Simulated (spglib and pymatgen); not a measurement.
Simulated powder pattern, Cu Kα1, λ = 1.54056 Å (kinematic, ideal powder, no thermal factors, no anomalous dispersion; the 14 strongest lines at most, above 1 %, up to 2θ = 90°):

```csv
2θ (°),I/Imax (%)
22.14,20
25.14,100
27.63,86
29.03,92
30.83,33
32.52,40
35.60,32
40.73,27
42.40,27
45.18,22
49.00,27
50.63,36
52.30,18
56.76,15
```

Which structure gives this pattern?
A) PtSe2, P-3m1 (No. 164), a = b = 3.7173 Å, c = 5.8201 Å, α = β = 90.00°, γ = 120.00°
B) BeSe, F-43m (No. 216), a = b = c = 5.1679 Å, α = β = γ = 90.00°
C) Cs2Se3, Cmc2₁ (No. 36), a = 8.0217 Å, b = 11.6503 Å, c = 8.3834 Å, α = β = γ = 90.00°
D) CsI, Pm-3m (No. 221), a = b = c = 4.6652 Å, α = β = γ = 90.00°

C, Cs2Se3, Cmc2₁ (No. 36), a = 8.0217 Å, b = 11.6503 Å, c = 8.3834 Å, α = β = γ = 90.00°

Other candidates: PtSe2, DFT-relaxed, Materials Project mp-1115; CsI, DFT-relaxed, Materials Project mp-1056920; BeSe, DFT-relaxed, Materials Project mp-1541.

Coordinates from mp-7449 of the Materials Project (computed, not measured). (spglib and pymatgen; tolerance 0.01 Å.)
